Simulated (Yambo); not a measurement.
Yambo run on GaP (wurtzite, space group P6_3mc, No. 186). The wavefunctions come from this Quantum ESPRESSO step (PBE, PseudoDojo stringent norm-conserving files, scalar-relativistic):

```
&CONTROL
  calculation = 'nscf'
  pseudo_dir = './pseudo'
  outdir = './out'
/
&SYSTEM
  ibrav = 0
  nat = 4
  ntyp = 2
  ecutwfc = 114.0
  ecutrho = 456.0
  occupations = 'fixed'
  force_symmorphic = .true.
  nbnd = 362
/
&ELECTRONS
  conv_thr = 4e-09
  diago_full_acc = .true.
  diago_thr_init = 1e-08
/
ATOMIC_SPECIES
P 30.9738 P.upf
Ga 69.7230 Ga.upf
CELL_PARAMETERS angstrom
  3.834795085411   0.000000000000   0.000000000000
 -1.917397542705   3.321029962273   0.000000000000
  0.000000000000   0.000000000000   6.316841906000
ATOMIC_POSITIONS crystal
P   0.666666667000   0.333333333000   0.873964864800
P   0.333333333667   0.666666666333   0.373964864800
Ga   0.666666667000   0.333333333000   0.500035135200
Ga   0.333333333667   0.666666666333   0.000035135200
K_POINTS automatic
3 3 2 0 0 0
```

Yambo input:

```
rim_cut
gw0
dyson
el_el_corr
HF_and_locXC
ppa
em1d
RandQpts= 1000000
RandGvec= 1 Ry
EXXRLvcs= 114 Ry
VXCRLvcs= 456 Ry
Chimod= "HARTREE"
% BndsRnXp
 9 | 361 |
%
NGsBlkXp= 15 Ry
% LongDrXp
 1.0 | 1.0 | 1.0 |
%
PPAPntXp= 27.2114 eV
% GbndRnge
 1 | 361 |
%
GTermKind= "BG"
DysSolver= "n"
ExtendOut
% QPkrange
 1 | 1 | 26 | 27 |
 2 | 2 | 26 | 27 |
 5 | 5 | 26 | 27 |
 6 | 6 | 26 | 27 |
%
```

k points by index: 1 = Γ, 2 = A, 5 = K, 6 = H.

Resulting energies as the program prints them:

```
#    K-point    Band    Eo [eV]    E [eV]    E-Eo [eV]    Vxc [eV]    Vnlxc [eV]    Sc|Eo [eV]    Sc|E [eV]    dSc/dw|Eo [eV]    Re(Z)    Im(Z)
#
    1    26    0.000000    -0.772611    -0.772611    -13.33969    -15.38603    1.058058    1.273732    -7.595241    0.781785    -0.001399
    1    27    1.376237    1.435961    0.059725    -11.90792    -7.504185    -4.328710    -4.344012    -6.958722    0.796348    -0.001353
    2    26    -0.709353    -1.492468    -0.783115    -12.96793    -15.27987    1.309298    1.528819    -7.626945    0.781073    -0.001426
    2    27    2.156040    2.247494    0.091454    -11.88947    -7.247756    -4.526515    -4.550264    -7.057099    0.794062    -0.001374
    5    26    -2.893426    -3.715324    -0.821897    -11.67515    -14.42756    1.695509    1.930512    -7.779490    0.777668    -0.001431
    5    27    2.204460    2.063156    -0.141304    -9.415993    -5.588222    -4.002656    -3.969075    -6.471888    0.807858    -0.001344
    6    26    -1.753840    -2.510612    -0.756772    -12.41215    -14.75956    1.376505    1.590636    -7.698555    0.779471    -0.001459
    6    27    2.488273    2.533828    0.045555    -11.51715    -7.253539    -4.206504    -4.218053    -6.881542    0.798151    -0.001361
```
(The two width columns are left out.) Convergence of these settings isn't established.

Spin-orbit coupling is not included.

Geometry relaxed with PBEsol.

This is not the ordinary phase of the substance; no match was found in the copy of COD used, and its stability was not checked.
